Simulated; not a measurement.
# Na2LiFePCO7: paramagnetic NMR shifts

Wanted: contact shifts and dipolar anisotropies of 7Li, 31P and 23Na in paramagnetic Na2LiFePCO7 at 320 K.

Main program and level: unnamed code; DFT, PBEsol+U, plane-wave PAW, default files (PAW set soft_2), collinear spin, scalar-relativistic.

### 1. The starting structure

The cell holds 26 atoms: 2 Fe, 2 P, 4 Na, 14 O, 2 C and 2 Li. Its edges and angles: a = 5.161 Å, b = 6.655 Å, c = 8.861 Å, α = 89.0°, β = 88.0°, γ = 89.9°.

The cell is a computed entry of the Materials Project; it need not be the form that is stable at ambient conditions. The atoms were relaxed beforehand at this level of theory at fixed cell, with all moments parallel.

### 2. The ferromagnetic state

With all Fe moments parallel, the spin density at each nucleus is that of the fully magnetised paramagnet. A Hubbard U holds the open shell closer to the ion than the plain functional does, which changes how much spin reaches the ligands.

Input file input.yaml:

```yaml
crystal:
  lattice:
    - [5.160677, 0.0, 0.0]
    - [0.016201, 6.654914, 0.0]
    - [0.316614, 0.150549, 8.853828]
  atoms:
    - { symbol: Fe, position: [0.2191593673, 0.7468184919, 0.6512601989], spin: 4.0 }
    - { symbol: Fe, position: [0.7850577912, 0.2581246332, 0.3559834844], spin: 4.0 }
    - { symbol: P, position: [0.293443249, 0.252346704, 0.5843902653] }
    - { symbol: P, position: [0.7211918151, 0.7503204488, 0.4153903692] }
    - { symbol: Na, position: [0.7404415862, 0.0021229771, 0.7455732815] }
    - { symbol: Na, position: [0.7436845216, 0.4939593056, 0.7425413026] }
    - { symbol: Na, position: [0.2589798211, 0.0088004919, 0.2515317168] }
    - { symbol: Na, position: [0.7657408797, 0.7275519217, 0.0872092468] }
    - { symbol: O, position: [0.603336718, 0.244207624, 0.9162067524] }
    - { symbol: O, position: [0.0544089723, 0.739761795, 0.8857698073] }
    - { symbol: O, position: [0.4841205219, 0.7416247996, 0.8619403775] }
    - { symbol: O, position: [0.2073592057, 0.0613790845, 0.6765075511] }
    - { symbol: O, position: [0.2069663608, 0.4301876918, 0.687500476] }
    - { symbol: O, position: [0.5934336666, 0.2536395456, 0.5642034759] }
    - { symbol: O, position: [0.8358629614, 0.7562260018, 0.57368723] }
    - { symbol: O, position: [0.1726893176, 0.2668196444, 0.4268171569] }
    - { symbol: O, position: [0.4196110877, 0.7259476367, 0.4339694891] }
    - { symbol: O, position: [0.8390874154, 0.5725149028, 0.3237569572] }
    - { symbol: O, position: [0.787225801, 0.9411788562, 0.3191648707] }
    - { symbol: O, position: [0.5670436466, 0.2654704605, 0.1668278533] }
    - { symbol: O, position: [0.9614270134, 0.2412043949, 0.0538788306] }
    - { symbol: O, position: [0.2925082338, 0.7295579992, 0.0939098775] }
    - { symbol: C, position: [0.2768862124, 0.7366818607, 0.9492157277] }
    - { symbol: C, position: [0.7132079948, 0.2496661303, 0.0448672423] }
    - { symbol: Li, position: [0.2299649934, 0.2598603757, 0.8918097082] }
    - { symbol: Li, position: [0.2271588461, 0.5440292223, 0.296085751] }
magnetization:
  spin_polarized: true
kpoints:
  mp_grid: { grid: [4, 3, 3] }
scf:
  lower_state_search: "off"
  occupations: { method: fermi_dirac, width: 0.02 }
hamiltonian:
  xc: pbesol
  hubbard: [{ species: Fe, l: d, u_eff: 5.3 }]
output:
  efg:
    contact_densities: true
    quadrupole_moments_barn: { Na: 0.104, O: -0.02558, Li: -0.0401 }
  forces: false
  write_density: true
  write_potential: true
  elf: true
  volumetric_format: npy
```

Launch:

```
$ dft run input.yaml --threads 8 --pin off --max-ram 16384MiB --backend cpu --events-out ev --progress --plain --runs-dir out
```

Numbers of over 12 decimals in the logs are rounded to 6 here.

The program printed:

```text
[a pick of lines, long numbers rounded; other set-up, energy and force rows are left out]
Functional definition: PBEsol
Crystal: 26 atoms, lattice volume = 304.075 Å³
Basis set: ecut = 420 eV, 5955 PW (Γ)
Symmetry: 1 space group operations
Magnetic group: BNS 1.1 (UNI 1), of the structure as read, at distance tolerance 6.7e-5 Å
k-points: 19 of 36 (time reversal used)
Functional: x = pbesol(κ = 0.804, μ = 0.123457), c = pbesol(β = 0.046)
SCF iter   1: F=—  HF=-25065.122075 eV  |F-HF|=—  |Δ(HF+E_count)|=         —  Δρ=2.44e-1 (↑8.00e-2 ↓2.44e-1)  dr2=3.85e2  dr2_m=2.53e1  M=1.984 μB ∫|m|=2.511 μB  β_m=0.30  ethr=3.10e-3  ⟨swp⟩=6.8  Hψ=19552  notcnv=0  defer=79
preconditioner: auto → Resta (q_TF=auto, 2.491 Å⁻¹)  ε∞=3.5  [insulator: Δε(μ)=0.101 eV  Ē_g=15.044 eV  σ=0.020 eV  W_gap=0.53  n_scr=78 (ndim 8)  ℏωp=23.7 eV  f_vac=0.000  D(μ)=3.38/eV (n_scr^D=12)  ε∞_Penn≈3.5]
SCF iter   2: F=—  HF=-25061.703415 eV  |F-HF|=—  |Δ(HF+E_count)|=    3.42e0  Δρ=1.06e-1 (↑8.05e-2 ↓1.06e-1)  dr2=1.06e2  dr2_m=9.12e-1  M=9.683 μB ∫|m|=10.143 μB  β_m=0.30  ethr=3.10e-3  ⟨swp⟩=7.1  Hψ=14490  notcnv=0  defer=827
preconditioner: auto → Kerker (q_TF=auto, 2.491 Å⁻¹)  [metal: Δε(μ)=0.015 eV  Ē_g=13.700 eV  σ=0.020 eV  W_gap=0.18  n_scr=78 (ndim 8)  ℏωp=22.1 eV  f_vac=0.001  D(μ)=12.54/eV (n_scr^D=108)]
SCF iter   3: F=—  HF=-25045.101376 eV  |F-HF|=—  |Δ(HF+E_count)|=    1.66e1  Δρ=6.22e-2 (↑3.67e-2 ↓6.22e-2)  dr2=3.14e1  dr2_m=1.03e0  M=9.081 μB ∫|m|=9.456 μB  β_m=0.30  ethr=3.10e-3  ⟨swp⟩=4.4  Hψ=9534  notcnv=0  defer=820
SCF iter   4: F=—  HF=-25042.426277 eV  |F-HF|=—  |Δ(HF+E_count)|=    2.68e0  Δρ=3.47e-2 (↑2.08e-2 ↓3.47e-2)  dr2=7.54e0  dr2_m=5.46e-1  M=8.000 μB ∫|m|=8.062 μB  β_m=0.32  ethr=3.10e-3  ⟨swp⟩=3.1  Hψ=9142  notcnv=0  defer=777
SCF iter   5: F=—  HF=-25042.926546 eV  |F-HF|=—  |Δ(HF+E_count)|=   5.00e-1  Δρ=2.85e-2 (↑1.50e-2 ↓2.85e-2)  dr2=4.10e0  dr2_m=4.36e-1  M=8.000 μB ∫|m|=8.062 μB  β_m=0.44  ethr=3.10e-3  ⟨swp⟩=2.2  Hψ=5529  notcnv=0  defer=814
SCF iter   6: F=—  HF=-25043.915247 eV  |F-HF|=—  |Δ(HF+E_count)|=   9.89e-1  Δρ=1.61e-2 (↑9.98e-3 ↓1.61e-2)  dr2=2.21e0  dr2_m=1.20e-1  M=8.000 μB ∫|m|=8.044 μB  β_m=0.81  ethr=2.33e-3  ⟨swp⟩=2.5  Hψ=4806  notcnv=0  defer=815
SCF iter   7: F=—  HF=-25043.837231 eV  |F-HF|=—  |Δ(HF+E_count)|=   7.80e-2  Δρ=6.00e-3 (↑3.80e-3 ↓6.00e-3)  dr2=5.00e-1  dr2_m=1.85e-2  M=8.000 μB ∫|m|=8.031 μB  β_m=0.84  ethr=1.25e-3  ⟨swp⟩=3.3  Hψ=7333  notcnv=0  defer=811
SCF iter   8: F=—  HF=-25043.818723 eV  |F-HF|=—  |Δ(HF+E_count)|=   1.85e-2  Δρ=5.42e-3 (↑3.14e-3 ↓5.42e-3)  dr2=3.12e-1  dr2_m=1.21e-2  M=8.000 μB ∫|m|=8.031 μB  β_m=0.91  ethr=2.84e-4  ⟨swp⟩=3.3  Hψ=8227  notcnv=0  defer=819
SCF iter   9: F=—  HF=-25043.787542 eV  |F-HF|=—  |Δ(HF+E_count)|=   3.12e-2  Δρ=3.03e-3 (↑1.22e-3 ↓3.03e-3)  dr2=9.36e-2  dr2_m=6.86e-3  M=8.000 μB ∫|m|=8.031 μB  β_m=0.93  ethr=1.77e-4  ⟨swp⟩=4.0  Hψ=8285  notcnv=0  defer=812
preconditioner: auto → Resta (q_TF=auto, 2.491 Å⁻¹)  ε∞=3.1  [insulator: Δε(μ)=3.777 eV  Ē_g=17.740 eV  σ=0.020 eV  W_gap=1.00  n_scr=78 (ndim 8)  ℏωp=25.9 eV  f_vac=0.114  D(μ)=0.00/eV (n_scr^D=0)  ε∞_Penn≈3.1]
SCF iter  10: F=—  HF=-25043.779047 eV  |F-HF|=—  |Δ(HF+E_count)|=   8.50e-3  Δρ=2.21e-3 (↑1.02e-3 ↓2.21e-3)  dr2=3.50e-2  dr2_m=1.76e-3  M=8.000 μB ∫|m|=8.031 μB  β_m=0.96  ethr=5.32e-5  ⟨swp⟩=4.1  Hψ=6426  notcnv=0  defer=815
[...]
SCF iter  48: F=—  HF=-25043.827453 eV  |F-HF|=—  |Δ(HF+E_count)|=   7.23e-6  Δρ=1.01e-5 (↑2.36e-6 ↓1.01e-5)  dr2=1.13e-7  dr2_m=7.02e-8  M=8.000 μB ∫|m|=8.030 μB  β_m=0.99  ethr=5.68e-11  ⟨swp⟩=18.0  Hψ=29537  notcnv=0
SCF iter  49: F=—  HF=-25043.827458 eV  |F-HF|=—  |Δ(HF+E_count)|=   4.76e-6  Δρ=9.54e-6 (↑3.22e-6 ↓9.54e-6)  dr2=1.32e-7  dr2_m=6.04e-8  M=8.000 μB ∫|m|=8.030 μB  β_m=1.00  ethr=6.44e-11  ⟨swp⟩=4.0  Hψ=11064  notcnv=0
SCF iter  50: F=—  HF=-25043.827459 eV  |F-HF|=—  |Δ(HF+E_count)|=   1.82e-6  Δρ=9.05e-6 (↑3.19e-6 ↓9.05e-6)  dr2=1.18e-7  dr2_m=5.49e-8  M=8.000 μB ∫|m|=8.030 μB  β_m=1.00  ethr=6.44e-11  ⟨swp⟩=3.4  Hψ=10301  notcnv=0
SCF iter  51: F=—  HF=-25043.827460 eV  |F-HF|=—  |Δ(HF+E_count)|=   9.57e-7  Δρ=8.94e-6 (↑3.23e-6 ↓8.94e-6)  dr2=1.32e-7  dr2_m=5.08e-8  M=8.000 μB ∫|m|=8.030 μB  β_m=1.00  ethr=6.44e-11  ⟨swp⟩=2.8  Hψ=7233  notcnv=0
SCF iter  52: F=—  HF=-25043.827462 eV  |F-HF|=—  |Δ(HF+E_count)|=   1.81e-6  Δρ=8.50e-6 (↑1.97e-6 ↓8.50e-6)  dr2=8.04e-8  dr2_m=4.84e-8  M=8.000 μB ∫|m|=8.030 μB  β_m=1.00  ethr=5.68e-11  ⟨swp⟩=4.0  Hψ=17333  notcnv=0
SCF iter  53: F=—  HF=-25043.827464 eV  |F-HF|=—  |Δ(HF+E_count)|=   1.47e-6  Δρ=7.83e-6 (↑3.65e-6 ↓7.83e-6)  dr2=1.41e-7  dr2_m=3.62e-8  M=8.000 μB ∫|m|=8.030 μB  β_m=0.63  ethr=4.57e-11  ⟨swp⟩=4.9  Hψ=14231  notcnv=0
SCF iter  54: F=—  HF=-25043.827466 eV  |F-HF|=—  |Δ(HF+E_count)|=   2.31e-6  Δρ=8.01e-6 (↑1.63e-6 ↓8.01e-6)  dr2=6.94e-8  dr2_m=4.31e-8  M=8.000 μB ∫|m|=8.030 μB  β_m=1.00  ethr=4.57e-11  ⟨swp⟩=2.2  Hψ=17372  notcnv=0
SCF iter  55: F=—  HF=-25043.827467 eV  |F-HF|=—  |Δ(HF+E_count)|=   8.29e-7  Δρ=6.49e-6 (↑1.39e-6 ↓6.49e-6)  dr2=4.49e-8  dr2_m=2.85e-8  M=8.000 μB ∫|m|=8.030 μB  β_m=1.00  ethr=3.94e-11  ⟨swp⟩=5.2  Hψ=14860  notcnv=0
[...]
atom   8  Na V_zz =    +1.736175   η = 0.5705   by run symmetry: allowed   C_q = +4.3660 MHz
            electrostatic potential = -977.546324 V   contact ρ = 5876.017887 e/Å³   contact ρ_s (e/Å³): all electrons +0.020233, valence +0.020017
  atom   9  O  V_zz =   +11.697121   η = 0.8904   by run symmetry: allowed   C_q = -7.2349 MHz
            electrostatic potential = -619.283539 V   contact ρ = 2142.247685 e/Å³   contact ρ_s (e/Å³): all electrons +0.018137, valence +0.025633
  atom  10  O  V_zz =   +11.000708   η = 0.7216   by run symmetry: allowed   C_q = -6.8042 MHz
            electrostatic potential = -619.206714 V   contact ρ = 2142.968014 e/Å³   contact ρ_s (e/Å³): all electrons +0.271568, valence +0.310594
  atom  11  O  V_zz =   +11.034132   η = 0.7022   by run symmetry: allowed   C_q = -6.8248 MHz
            electrostatic potential = -619.216362 V   contact ρ = 2142.917578 e/Å³   contact ρ_s (e/Å³): all electrons +0.195440, valence +0.222869
  atom  12  O  V_zz =    +8.667593   η = 0.2453   by run symmetry: allowed   C_q = -5.3611 MHz
            electrostatic potential = -619.287603 V   contact ρ = 2142.508947 e/Å³   contact ρ_s (e/Å³): all electrons +0.414987, valence +0.448026
  atom  13  O  V_zz =    +8.392761   η = 0.2731   by run symmetry: allowed   C_q = -5.1911 MHz
            electrostatic potential = -619.245224 V   contact ρ = 2142.499303 e/Å³   contact ρ_s (e/Å³): all electrons +0.400270, valence +0.433778
  atom  14  O  V_zz =    +8.701919   η = 0.3616   by run symmetry: allowed   C_q = -5.3823 MHz
            electrostatic potential = -619.354640 V   contact ρ = 2142.379982 e/Å³   contact ρ_s (e/Å³): all electrons +0.340098, valence +0.373022
  atom  15  O  V_zz =    +8.689965   η = 0.1797   by run symmetry: allowed   C_q = -5.3749 MHz
            electrostatic potential = -619.537392 V   contact ρ = 2142.257961 e/Å³   contact ρ_s (e/Å³): all electrons +0.331954, valence +0.362935
  atom  16  O  V_zz =    +9.076492   η = 0.1855   by run symmetry: allowed   C_q = -5.6140 MHz
            electrostatic potential = -619.178383 V   contact ρ = 2142.267392 e/Å³   contact ρ_s (e/Å³): all electrons +0.360496, valence +0.386941
  atom  17  O  V_zz =    +8.481518   η = 0.3220   by run symmetry: allowed   C_q = -5.2460 MHz
            electrostatic potential = -619.367633 V   contact ρ = 2142.506366 e/Å³   contact ρ_s (e/Å³): all electrons +0.328083, valence +0.355027
  atom  18  O  V_zz =    +8.674762   η = 0.1839   by run symmetry: allowed   C_q = -5.3655 MHz
            electrostatic potential = -619.534984 V   contact ρ = 2142.282266 e/Å³   contact ρ_s (e/Å³): all electrons +0.401364, valence +0.434088
  atom  19  O  V_zz =    +8.594260   η = 0.1783   by run symmetry: allowed   C_q = -5.3157 MHz
            electrostatic potential = -619.606973 V   contact ρ = 2142.609905 e/Å³   contact ρ_s (e/Å³): all electrons +0.417236, valence +0.443142
  atom  20  O  V_zz =   +11.537997   η = 0.5905   by run symmetry: allowed   C_q = -7.1365 MHz
            electrostatic potential = -619.151225 V   contact ρ = 2142.806101 e/Å³   contact ρ_s (e/Å³): all electrons +0.304217, valence +0.344976
  atom  21  O  V_zz =   +11.169203   η = 0.9367   by run symmetry: allowed   C_q = -6.9084 MHz
            electrostatic potential = -619.292233 V   contact ρ = 2142.874896 e/Å³   contact ρ_s (e/Å³): all electrons +0.073229, valence +0.087075
  atom  22  O  V_zz =   +11.707174   η = 0.9382   by run symmetry: allowed   C_q = -7.2411 MHz
            electrostatic potential = -619.237800 V   contact ρ = 2142.391630 e/Å³   contact ρ_s (e/Å³): all electrons +0.013743, valence +0.020533
  atom  23  C  V_zz =    +2.537109   η = 0.0531   by run symmetry: allowed
            electrostatic potential = -408.313610 V   contact ρ = 860.093161 e/Å³   contact ρ_s (e/Å³): all electrons -0.017822, valence -0.016701
  atom  24  C  V_zz =    +2.460584   η = 0.1150   by run symmetry: allowed
            electrostatic potential = -408.340583 V   contact ρ = 860.042018 e/Å³   contact ρ_s (e/Å³): all electrons +0.029224, valence +0.032284
  atom  25  Li V_zz =    +0.228123   η = 0.9446   by run symmetry: allowed   C_q = -0.2212 MHz
            electrostatic potential = -167.215652 V   contact ρ = 92.956189 e/Å³   contact ρ_s (e/Å³): all electrons +0.003300, valence +0.003267
  atom  26  Li V_zz =    +0.099777   η = 0.5915   by run symmetry: allowed   C_q = -0.0967 MHz
            electrostatic potential = -167.112905 V   contact ρ = 92.873108 e/Å³   contact ρ_s (e/Å³): all electrons +0.000040, valence +0.000051
--- Band table (eV; the first three rows and the last of 38) ---
  k-point 0 ↑: bands = ["-83.3037", "-83.1870", "-50.5480", "-50.4247", "-49.1097", "-48.9902", "-48.7644", "-48.6668", "-44.9228", "-44.9019", "-44.7144", "-44.6757", "-38.6633", "-38.6370", "-17.4401", "-17.3254", "-17.0644", "-17.0367", "-17.0204", "-17.0075", "-16.9884", "-16.9565", "-16.8524", "-16.8283", "-16.8167", "-16.7996", "-16.7714", "-16.7494", "-16.1589", "-15.8688", "-14.2379", "-14.1493", "-14.0610",  [...]
  k-point 1 ↑: bands = ["-83.3037", "-83.1870", "-50.5480", "-50.4247", "-49.1097", "-48.9902", "-48.7644", "-48.6668", "-44.9228", "-44.9019", "-44.7144", "-44.6757", "-38.6633", "-38.6370", "-17.4410", "-17.3258", "-17.0647", "-17.0368", "-17.0213", "-17.0085", "-16.9922", "-16.9540", "-16.8501", "-16.8274", "-16.8110", "-16.7998", "-16.7695", "-16.7493", "-16.1659", "-15.8718", "-14.2263", "-14.1432", "-14.0626",  [...]
  k-point 2 ↑: bands = ["-83.3037", "-83.1870", "-50.5480", "-50.4247", "-49.1097", "-48.9902", "-48.7644", "-48.6668", "-44.9228", "-44.9019", "-44.7144", "-44.6758", "-38.6633", "-38.6370", "-17.4381", "-17.3269", "-17.0629", "-17.0366", "-17.0211", "-17.0080", "-16.9889", "-16.9503", "-16.8519", "-16.8318", "-16.8206", "-16.7985", "-16.7641", "-16.7529", "-16.1391", "-15.8689", "-14.2321", "-14.1554", "-14.0560",  [...]
  k-point 18 ↓: bands = ["-79.0592", "-78.9643", "-45.7249", "-45.6253", "-45.1924", "-45.1342", "-45.0516", "-44.9341", "-44.9222", "-44.9016", "-44.7141", "-44.6755", "-38.6632", "-38.6361", "-17.4816", "-17.2974", "-17.0626", "-17.0491", "-17.0126", "-17.0085", "-16.9789", "-16.8985", "-16.8637", "-16.8285", "-16.8173", "-16.7878", "-16.7531", "-16.7441", "-16.0325", "-15.7965", "-14.1948", "-14.1056", "-14.0562", [...]
Occupation matrices written to <dir>
[key lines of the parts left out:]
SCF converged after 57 iterations
Magnetization: 8.0000 μB (92.0000 up, 84.0000 down)
Free energy (F): -25043.827469 eV
Fermi energy:    6.447544 eV
```

Wall time 2.1 min (8 threads of Arm Neoverse V2, shared host); peak memory 2.4 GiB; 17 min of CPU time.

The cell holds 8.00 μB on 2 Fe, so S = 2.00. The contact field is B = (2μ₀/3) μB ρ_s, 7.769 T for 1 e/Å³, and A_iso = γB/(2πS) sums over all ions. The valence part leaves out the polarisation of the shells that the files keep in the core (H has none; for Li and Na most or all inner electrons count as valence):

```tsv
site	atom	atoms in cell	links to Fe	field (T)	valence part (T)	A_iso (MHz)
Li(1)	25	1	3 Fe through links of 130° (2) and 153° (1)	0.0256	0.0254	0.212
Li(2)	26	1	2 Fe through links of 89 to 93° (2) and 111° (1)	3.1e-4	3.9e-4	0.00256
P(1)	3	1	4 Fe through links of 123 to 132° (2) and 133 to 138° (2)	2.67	2.62	23.1
P(2)	4	1	4 Fe through links of 122 to 130° (2) and 133 to 136° (2)	0.844	0.835	7.28
Na(1)	5	1	3 Fe through links of 77 to 84° (3), 89° (2) and 116° (1)	-0.0142	-0.0131	-0.0798
Na(2)	6	1	3 Fe through links of 77 to 83° (3), 87 to 89° (2) and 115° (1)	-0.0143	-0.0133	-0.0806
Na(3)	7	1	3 Fe through links of 66° (1), 82 to 86° (3), 97° (1) and 110° (1)	-0.0279	-0.0265	-0.157
Na(4)	8	1	4 Fe through links of 121° (1), 134° (1), 162° (1) and 179° (1)	0.157	0.156	0.886
C(1)	23	1	1 Fe through links of 89 to 95° (2)	-0.138	-0.130	-0.741
C(2)	24	1	1 Fe through links of 77° (1) and 111° (1)	0.227	0.251	1.22
O(1)	9	1	no Fe within 3.2 Å	0.141	0.199	-0.407
O(2)	10	1	bonded to 1 Fe at 2.22 Å	2.11	2.41	-6.09
O(3)	11	1	bonded to 1 Fe at 2.35 Å	1.52	1.73	-4.38
O(4)	12	1	bonded to 1 Fe at 2.11 Å	3.22	3.48	-9.31
O(5)	13	1	bonded to 1 Fe at 2.13 Å	3.11	3.37	-8.98
O(6)	14	1	bonded to 1 Fe at 2.06 Å	2.64	2.90	-7.63
O(7)	15	1	bonded to 1 Fe at 2.12 Å	2.58	2.82	-7.45
O(8)	16	1	bonded to 1 Fe at 2.12 Å	2.80	3.01	-8.09
O(9)	17	1	bonded to 1 Fe at 2.16 Å	2.55	2.76	-7.36
O(10)	18	1	bonded to 1 Fe at 2.12 Å	3.12	3.37	-9.00
O(11)	19	1	bonded to 1 Fe at 2.14 Å	3.24	3.44	-9.36
O(12)	20	1	bonded to 1 Fe at 2.05 Å	2.36	2.68	-6.82
O(13)	21	1	nearest Fe at 2.80 Å	0.569	0.677	-1.64
O(14)	22	1	no Fe within 3.2 Å	0.107	0.160	-0.308
```

Spin density in the ac plane at fractional y = 0.241, with atoms of Fe and P and O and C and Li within 0.2 Å of it.

Values in e/Å³, 24 rows by 14 columns, each cell a mean:
```
0.0 0.0 0.0 0.0 0.0 0.0 0.0 0.0 0.0 0.0 0.0 0.0 0.0 0.0
0.0 0.0 0.0 0.0 0.0 0.0 0.0 0.0 0.0 0.0 0.0 0.0 0.0 0.0
0.0 0.0 0.0 0.0 0.0 0.0 0.0 0.0 0.0 0.0 0.0 0.0 0.0 0.0
0.0 0.0 0.0 0.0 0.0 0.0 0.0 0.0 0.0 0.0 0.0 0.0 0.0 0.0
0.0 0.0 0.0 0.0 0.0 0.0 0.0 0.0 0.0 0.0 0.0 0.0 0.0 0.0
0.0 0.0 0.0 0.0 0.0 0.0 0.0 0.0 0.0 0.0 0.0 0.0 0.0 0.0
0.0 0.0 0.0 0.0 0.0 0.0 0.0 0.0 0.0 0.0 0.0 0.0 0.0 0.0
0.0 0.0 0.0 0.0 0.0 0.0 0.0 0.0 0.0 0.0 0.0 0.0 0.0 0.0
0.0 0.0 0.0 0.0 0.0 0.0 0.0 0.0 0.0 0.0 0.0 0.0 0.0 0.0
0.0 0.0 0.0 0.0 0.0 0.0 0.0 0.0 0.0 0.0 0.0 0.0 0.0 0.0
0.0 0.0 0.0 0.0 0.0 0.0 0.0 0.0 0.0 0.0 0.0 0.0 0.0 0.0
0.0 0.0 0.0 0.0 0.0 0.0 0.0 0.0 0.0 0.0 0.0 0.0 0.0 0.0
0.0 0.0 0.0 0.0 0.0 0.0 0.0 0.0 0.0 0.0 0.1 0.2 0.1 0.0
0.0 0.0 0.0 0.0 0.0 0.0 0.0 0.0 0.1 0.2 0.8 1.1 0.5 0.1
0.0 0.0 0.0 0.0 0.0 0.0 0.0 0.0 0.1 0.8 3.0 4.6 1.8 0.2
0.0 0.0 0.0 0.0 0.0 0.0 0.0 0.0 0.1 0.9 4.2 5.9 2.0 0.3
0.0 0.0 0.0 0.0 0.0 0.0 0.0 0.0 0.1 0.4 1.5 2.0 0.9 0.2
0.0 0.0 0.0 0.0 0.0 0.0 0.0 0.0 0.0 0.1 0.2 0.3 0.2 0.1
0.0 0.0 0.0 0.0 0.0 0.0 0.0 0.0 0.0 0.0 0.0 0.0 0.0 0.0
0.0 0.0 0.0 0.0 0.0 0.0 0.0 0.0 0.0 0.0 0.0 0.0 0.0 0.0
0.0 0.0 0.0 0.0 0.0 0.0 0.0 0.0 0.0 0.0 0.0 0.0 0.0 0.0
0.0 0.0 0.0 0.0 0.0 0.0 0.0 0.0 0.0 0.0 0.0 0.0 0.0 0.0
0.0 0.0 0.0 0.0 0.0 0.0 0.0 0.0 0.0 0.0 0.0 0.0 0.0 0.0
0.0 0.0 0.0 0.0 0.0 0.0 0.0 0.0 0.0 0.0 0.0 0.0 0.0 0.0
```
Columns run along a (5.2 Å), rows up along c (8.9 Å). Atoms in or near the plane, at fractional coordinates: Fe at (0.79, 0.36), P at (0.29, 0.58), O at (0.60, 0.92), O at (0.59, 0.56), O at (0.17, 0.43), O at (0.57, 0.17), O at (0.96, 0.05), C at (0.71, 0.04), Li at (0.23, 0.89).

(Continued in part 2 of 2.)

[Logs are printed without paths, hosts, clocks, repeated set-up lines and the standing remarks that a program may print on its own settings, such as how far it seeks lower states.]

[Hosts, paths, dates, database ids (printed as entryN), source tags and the programs' standing remarks are cut or masked in the printed files.]
